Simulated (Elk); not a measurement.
## Input and output of a self-consistent single point for NbRu (P1, 2 atoms in the cell) (Elk)

Method of the run: LDA (PW92), all-electron FP-LAPW, Elk's shipped species files, APW+lo basis with extra local orbitals run with Elk.

Input:

```
tasks
  0

xctype
  3

rgkmax
  7.5

gmaxvr
  14.0

nxlo
  2

lorbcnd
  .true.

rmtscf
  0.9

lmaxi
  2

stype
  0

swidth
  0.00499791

avec
    6.0215933989    0.0000000000    0.0000000000
    0.0000000000    6.0215933989    0.0000000000
    0.0000000000    0.0000000000    6.0215933989

atoms
  2   : nspecies
  'Nb.in'   : spfname
  1   : natoms; atposl, bfcmt below
  -0.0119110000  0.0126810000  0.0095090000    0.0 0.0 0.0
  'Ru.in'   : spfname
  1   : natoms; atposl, bfcmt below
  0.5119110000  0.4873190000  0.4904910000    0.0 0.0 0.0

ngridk
  8 8 8
```

Output (repeated stretches shortened):

```
│ Elk code version 10.2.4 │

All units are atomic (Hartree, Bohr, etc.)

│ Ground-state run starting from atomic densities │

Lattice vectors :
   6.021593399       0.000000000       0.000000000
   0.000000000       6.021593399       0.000000000
   0.000000000       0.000000000       6.021593399

Unit cell volume      :    218.3404901
Brillouin zone volume :    1.136070608

Muffin-tin inner radius fraction :   0.1000000000E-01

Nuclei treated as point charges

Species :    1 (Nb)
 parameters loaded from : Nb.in
 name : niobium
 nuclear charge    :   -41.00000000
 electronic charge :    41.00000000
 atomic mass :    169357.9703
 muffin-tin radius :    2.340000000
 number of radial points in muffin-tin :    597
 atomic positions (lattice), magnetic fields (Cartesian) :
   1 :   0.00000000  0.00000000  0.00000000    0.00000000  0.00000000  0.00000000

Species :    2 (Ru)
 parameters loaded from : Ru.in
 name : ruthenium
 nuclear charge    :   -44.00000000
 electronic charge :    44.00000000
 atomic mass :    184239.3392
 muffin-tin radius :    2.340000000
 number of radial points in muffin-tin :    597
 atomic positions (lattice), magnetic fields (Cartesian) :
   1 :   0.52382200  0.47463800  0.48098200    0.00000000  0.00000000  0.00000000

Total number of atoms per unit cell :    2

Spin treatment :
 spin-unpolarised

Number of Bravais lattice symmetries :   48
Number of crystal symmetries         :    1
Crystal has no inversion symmetry
Complex Hermitian eigensolver will be used

k-point grid :      8     8     8
k-point offset :    0.000000000       0.000000000       0.000000000
k-point set is reduced with full crystal symmetry group
Total number of k-points :      512

Muffin-tin radius times maximum |G+k| :    7.500000000
 using average radius
Maximum |G+k| for APW functions       :    3.205128205
Maximum (1/2)|G+k|²                   :    5.136423406
Maximum |G| for potential and density :    14.00000000
 potential will be trimmed for |G| > 2 gkmax
Constant for pseudocharge density :    8
Radial integration step length :    4

G-vector grid sizes :     27    27    27
Number of G-vectors :    10131

Maximum angular momentum used for
 APW functions                      :    8
 outer part of muffin-tin           :    6
 inner part of muffin-tin           :    2

Total nuclear charge    :   -85.00000000
Total core charge       :    56.00000000
Total valence charge    :    29.00000000
Total excess charge     :    0.000000000
Total electronic charge :    85.00000000

Effective Wigner radius, rₛ :   0.8495890675

Number of empty states         :    8
Total number of valence states :   23
Total number of core states    :   56

Conduction state local-orbitals added automatically
Total number of local-orbitals :  166

Exchange-correlation functional :      3     0     0
 Perdew-Wang/Ceperley-Alder, Phys. Rev. B 45, 13244 (1992)
 gradient requirement :    0
 local density approximation (LDA)

Smearing type :    0
 Gaussian
Smearing width :   0.4997910000E-02
Effective electronic temperature (K) :    1578.215154

Mixing type :    3
 Broyden mixing, J. Phys. A: Math. Gen. 17, L317 (1984)

Kohn-Sham potential initialised from atomic data

│ Self-consistent loop started │
│ Loop number : 1 │
 total energy                :     -8340.81254985
│ Loop number : 2 │
 total energy                :     -8341.01331250
RMS change in Kohn-Sham potential (target) :   0.1109719242     (  0.1000000000E-05)
Absolute change in total energy (target)   :   0.2007626430     (  0.1000000000E-03)
│ Loop number : 3 │
 total energy                :     -8342.46506323
RMS change in Kohn-Sham potential (target) :   0.8945925605E-01 (  0.1000000000E-05)
Absolute change in total energy (target)   :    1.501941399     (  0.1000000000E-03)
│ Loop number : 4 │
 total energy                :     -8342.43026287
RMS change in Kohn-Sham potential (target) :   0.8507528841E-01 (  0.1000000000E-05)
Absolute change in total energy (target)   :   0.3406849838     (  0.1000000000E-03)
│ Loop number : 5 │
 total energy                :     -8342.94558757
RMS change in Kohn-Sham potential (target) :   0.7654966790E-01 (  0.1000000000E-05)
Absolute change in total energy (target)   :   0.6004959488     (  0.1000000000E-03)
│ Loop number : 6 │
 total energy                :     -8343.23909248
RMS change in Kohn-Sham potential (target) :   0.5507316880E-01 (  0.1000000000E-05)
Absolute change in total energy (target)   :   0.4436288975     (  0.1000000000E-03)
│ Loop number : 7 │
 total energy                :     -8344.56135870
RMS change in Kohn-Sham potential (target) :   0.7009103806E-02 (  0.1000000000E-05)
Absolute change in total energy (target)   :    1.433173439     (  0.1000000000E-03)
│ Loop number : 8 │
 total energy                :     -8344.02030237
RMS change in Kohn-Sham potential (target) :   0.1442262153E-02 (  0.1000000000E-05)
Absolute change in total energy (target)   :   0.1827629675     (  0.1000000000E-03)
│ Loop number : 9 │
 total energy                :     -8343.87558946
RMS change in Kohn-Sham potential (target) :   0.6532439763E-03 (  0.1000000000E-05)
Absolute change in total energy (target)   :   0.1904036512     (  0.1000000000E-03)
│ Loop number : 10 │
 total energy                :     -8343.87730457
RMS change in Kohn-Sham potential (target) :   0.2878503597E-03 (  0.1000000000E-05)
Absolute change in total energy (target)   :   0.4588580534E-01 (  0.1000000000E-03)
│ Loop number : 11 │
 total energy                :     -8343.88157140
RMS change in Kohn-Sham potential (target) :   0.1190322277E-03 (  0.1000000000E-05)
Absolute change in total energy (target)   :   0.7204618678E-02 (  0.1000000000E-03)
│ Loop number : 12 │
 total energy                :     -8343.88656180
RMS change in Kohn-Sham potential (target) :   0.1790067461E-04 (  0.1000000000E-05)
Absolute change in total energy (target)   :   0.3189245717E-02 (  0.1000000000E-03)
│ Loop number : 13 │
 total energy                :     -8343.88694618
RMS change in Kohn-Sham potential (target) :   0.9765156369E-05 (  0.1000000000E-05)
Absolute change in total energy (target)   :   0.1181694566E-02 (  0.1000000000E-03)
│ Loop number : 14 │
 total energy                :     -8343.88702052
RMS change in Kohn-Sham potential (target) :   0.2934507665E-05 (  0.1000000000E-05)
Absolute change in total energy (target)   :   0.3697625016E-03 (  0.1000000000E-03)
│ Loop number : 15 │
 total energy                :     -8343.88703816
RMS change in Kohn-Sham potential (target) :   0.4146787485E-06 (  0.1000000000E-05)
Absolute change in total energy (target)   :   0.1100764894E-03 (  0.1000000000E-03)
│ Loop number : 16 │
 total energy                :     -8343.88703192
RMS change in Kohn-Sham potential (target) :   0.4924136454E-07 (  0.1000000000E-05)
Absolute change in total energy (target)   :   0.2128373126E-04 (  0.1000000000E-03)
Convergence targets achieved

│ Loop number : 17 │

Energies :
 Fermi                       :     0.471499899316
 sum of eigenvalues          :     -4955.59895667
 electron kinetic            :      8657.55450819
 core electron kinetic       :      8443.18855787
 Coulomb                     :     -16757.1022257
 Coulomb potential           :     -13289.2611919
 nuclear-nuclear             :     -884.411780320
 electron-nuclear            :     -18456.1196988
 Hartree                     :      2583.42925342
 Madelung                    :     -10112.4716297
 xc potential                :     -323.892272931
 exchange                    :     -236.404500560
 correlation                 :     -7.93480835386
 total energy                :     -8343.88702639

Density of states at Fermi energy :    94.70634623
 (states/Hartree/unit cell)

Estimated indirect band gap :   0.1441122048E-03
 from k-point    445 to k-point    301
Estimated direct band gap   :   0.5984232850E-02
 at k-point    228

Charges :
 core                        :    56.00000000
 valence                     :    29.00000000
 interstitial                :    4.351180918
 muffin-tins (core leakage)
  species :    1 (Nb)
   atom    1                 :    38.46161531     (  0.6666183442E-05)
  species :    2 (Ru)
   atom    1                 :    42.18720377     (  0.3437290061E-06)
 total in muffin-tins        :    80.64881908
 total calculated charge     :    85.00810899
 total charge                :    85.00000000
 error                       :   0.8108987185E-02

│ Self-consistent loop stopped │
```

The run converged in 17 iterations. The count includes the last loop, which Elk runs after its targets are met.

The starting cell comes from a database of computed structures (which also holds hypothetical and non-ambient phases and stackings), without a prior relaxation at this level. Its atoms were displaced at random from the sites of space group no. 221. Spin polarisation is off. Values depend on the basis (sphere radii, cutoffs, local orbitals), which need not be converged. The log's line on a gap gives a spacing of levels on this mesh, which the program prints for metals too.

Cost on one core of a shared machine: roughly 7 min.
